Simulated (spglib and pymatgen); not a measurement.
This cell was written in a non-standard basis with a shifted origin.

```
Rb2ScAgF6
1.0
   -3.51591    -5.24313     0.72274
    6.24629    -5.97292   -12.94428
    7.26099    -2.12076    -7.99397
Ag F Rb Sc
1 6 2 1
Direct
  0.76092   0.98368   0.95977
  0.76092   0.71018   0.50677
  0.21392   0.80418   0.86577
  0.30792   0.71018   0.50677
  0.21392   0.25718   0.41277
  0.30792   0.16318   0.05377
  0.76092   0.25718   0.41277
  0.76092   0.73368   0.95977
  0.76092   0.23368   0.95977
  0.76092   0.48368   0.95977
```

Q: Reduce this cell to its standard setting and name the space group.

A: Cubic, point group m-3m, Pearson symbol cF40; the primitive cell holds 10 atoms. Sites, in one of the equivalent choices of origin:

Space group Fm-3m (No. 225); a = b = c = 8.986 Å, α = β = γ = 90.00°

```tsv
atom	site	symmetry	x	y	z
Rb	8c	-43m	0.2500	0.2500	0.2500
Sc	4a	m-3m	0.0000	0.0000	0.0000
Ag	4b	m-3m	0.5000	0.5000	0.5000
F	24e	4m.m	0.0000	0.0000	0.2265
```

The structure is the DFT-relaxed one (GGA, GGA+U or r2SCAN) of Materials Project entry mp-1110600. Worked out with spglib and pymatgen to 0.01 Å.
